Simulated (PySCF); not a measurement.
Gas-phase reaction: B₃O₃F₃ + 3 F₂O → 3 BF₃ + 6 O

Computed with PySCF and rigid-rotor harmonic-oscillator thermochemistry at 1 bar. Table values come from the NASA 1993 polynomials. After a fit of one offset per element over all species, the range-separated, M06-2X, PBE0/def2-QZVP and CCSD(T)/def2-TZVPP enthalpies, where run, lie to one side of the table for B₃O₃F₃ (-22 kJ/mol): a fault of the table's entry, another state or a shared error of the levels is possible; this was not checked at source. † marks an energy on the PBE0/def2-TZVP geometry and frequencies; other levels use their own. MP2 freezes the core. Open shells (unrestricted): O (multiplicity 3, electronic degeneracy 9); the rest are closed-shell singlets. Spin-orbit splitting is ignored; it lowers the true energy and changes the entropy of O. B3LYP is the form with VWN-RPA correlation. MP2 isn't extrapolated to the basis-set limit; its ΔH°(298 K) is 184.9 kJ in def2-SVP and 351.1 kJ in def2-TZVPP. The harmonic model lacks anharmonicity and excited electronic states, which grow with temperature; levels with a mode under 35 cm⁻¹ are left out. The table's entry may be an old estimate for B₃O₃F₃, F₂O (not checked at source).

log10 K (1 bar standard state):

```tsv
T (K)	table	B3LYP/def2-TZVP†	MP2/def2-SVP†	MP2/def2-TZVPP†	PBE0/def2-SVP†	PBE0/def2-TZVP
500	-5.8	-6.1	15.1	-2.3	-8.1	-7.7
1400	20.1	20.5	28.0	21.8	19.7	19.9
1600	21.9	22.3	28.9	23.5	21.7	21.8
2000	24.4	24.9	30.2	25.8	24.4	24.5
2500	26.3	26.9	31.2	27.7	26.5	26.6
```
Ten kJ in ΔG° is worth 1.04 decades in K at 500 K and 0.21 at 2500 K.
